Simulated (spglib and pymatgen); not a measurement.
Simulated powder pattern, Fe Kα, λ = 1.93735 Å (kinematic, ideal powder, no thermal factors, no anomalous dispersion; the 14 strongest lines at most, above 1 %, up to 2θ = 90°):

| 2θ (°) | I/Imax (%) |
|---|---|
| 21.18 | 29 |
| 42.20 | 27 |
| 43.12 | 14 |
| 44.11 | 100 |
| 55.18 | 45 |
| 58.98 | 23 |
| 59.77 | 8.4 |
| 61.92 | 8.6 |
| 71.83 | 12 |
| 72.49 | 13 |
| 79.76 | 21 |
| 81.83 | 16 |
| 85.72 | 3.5 |
| 87.61 | 7.1 |

Task: Pick the candidate that matches the pattern.
A) Eu(GeIr)2, I4/mmm (No. 139), a = b = 4.1833 Å, c = 10.5432 Å, α = β = γ = 90.00°
B) EuGe3Ir, I4mm (No. 107), a = b = 4.4723 Å, c = 10.1348 Å, α = β = γ = 90.00°
C) Sr(GeIr)2, I4/mmm (No. 139), a = b = 4.2043 Å, c = 10.8015 Å, α = β = γ = 90.00°
D) LaGe2Ir3, P6/mmm (No. 191), a = b = 5.6942 Å, c = 3.8558 Å, α = β = 90.00°, γ = 120.00°

Result: A, Eu(GeIr)2, I4/mmm (No. 139), a = b = 4.1833 Å, c = 10.5432 Å, α = β = γ = 90.00°

Other candidates: LaGe2Ir3, DFT-relaxed, Materials Project mp-1018746; Sr(GeIr)2, DFT-relaxed, Materials Project mp-978853; EuGe3Ir, DFT-relaxed, Materials Project mp-1068715.

Coordinates from mp-570058 of the Materials Project (computed, not measured). Worked out with spglib and pymatgen to 0.01 Å.
